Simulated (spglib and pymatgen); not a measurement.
Simulated powder pattern, Fe Kα, λ = 1.93735 Å (kinematic, ideal powder, no thermal factors, no anomalous dispersion; the 14 strongest lines at most, above 1 %, up to 2θ = 90°):

```tsv
2θ (°)	I/Imax (%)
18.84	17
20.58	85
22.40	26
28.80	57
29.72	54
31.93	65
32.16	59
41.86	100
42.35	24
44.09	27
52.59	16
52.88	16
59.64	15
66.55	16
```

Task: Pick the candidate that matches the pattern.
A) Rb3Au3Cl8, C2/c (No. 15), a = 12.0020 Å, b = 7.5544 Å, c = 18.1785 Å, α = γ = 90.00°, β = 99.48°
B) Rb4CdCl6, R-3c, hexagonal axes (No. 167), a = b = 12.5006 Å, c = 15.6132 Å, α = β = 90.00°, γ = 120.00°
C) RbCuCl3, C2/c (No. 15), a = 12.2140 Å, b = 6.9929 Å, c = 12.5654 Å, α = γ = 90.00°, β = 90.62°
D) KAuCl4, Pc (No. 7), a = 9.1004 Å, b = 6.5869 Å, c = 12.5133 Å, α = γ = 90.00°, β = 96.57°

Result: A, Rb3Au3Cl8, C2/c (No. 15), a = 12.0020 Å, b = 7.5544 Å, c = 18.1785 Å, α = γ = 90.00°, β = 99.48°

Other candidates: RbCuCl3, DFT-relaxed, Materials Project mp-568857; Rb4CdCl6, DFT-relaxed, Materials Project mp-22930; KAuCl4, DFT-relaxed, Materials Project mp-27181.

Coordinates from mp-27301 of the Materials Project (computed, not measured). Analysis: spglib and pymatgen, 0.01 Å.
